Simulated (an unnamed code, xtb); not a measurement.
One start, two levels: [Br3Si]+ (intended: bonds Br1–Si2, Si2–Br3, Si2–Br4), all coordinates scaled by 0.88.

```xyz
4

Br     0.5268     1.2130    -1.3513
Si     0.0005     0.0007    -0.0009
Br     1.2237    -1.2883     0.6451
Br    -1.7510     0.0746     0.7071
```
Charge +1, spin multiplicity 1.

With GFN2-xTB in xtb the first stationary point (minimum) lies 4.13 eV below the start; the intended bonds are there; point group D3h.

Question: What does B3LYP (VWN5)/def2-TZVP, restricted as run in the unnamed code give from the same start?

Answer: The same connectivity: the first stationary point (minimum) lies 2.58 eV below the start; the intended bonds are there; point group D3h.
Bond lengths (Å): Br1–Si2 2.129, Si2–Br3 2.129, Si2–Br4 2.129; angles (°): Br1–Si2–Br3 120.0, Br1–Si2–Br4 120.0, Br3–Si2–Br4 120.0.  Bonds are judged by distance (1.2 times the sum of covalent radii, 1.32 for bridging hydrogen, 1.5 where pieces are held stiffly; atoms across a flat four-ring of two O, N, S or halogen bridges, and doubly bridged s-block atoms, are not joined).
